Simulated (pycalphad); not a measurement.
## Phase fractions of Li-74.42Al (wt.%)

CALPHAD calculation (pycalphad, COST 507 light-alloy database (1999)), 1 atm. The database dates from 1999; later assessments differ in places, in temperatures and in the compounds included. Amounts are mole fractions of atoms. Kinetics are ignored, which matters at the lower temperatures.

```tsv
T (K)	LIQUID	ALLI	AL2LI3
1000	1.000	-	-
950	0.583	0.417	-
900	0.245	0.755	-
850	…	…	-
800	0.082	0.918	-
750	-	…	…
700	-	0.487	0.513
650	-	0.445	0.555
600	-	0.413	0.587
550	-	0.387	0.613
500	-	0.365	0.635
450	-	0.347	0.653
400	-	0.331	0.669
350	-	0.317	0.683
```

Some entries are withheld; supply them.


- 850, LIQUID: 0.137
- 850, ALLI: 0.863
- 750, ALLI: 0.546
- 750, AL2LI3: 0.454

Database names, with the compositions (at.%) that they take in these runs: ALLI: Li 51-55 Al 45-49; AL2LI3: Li 60 Al 40.
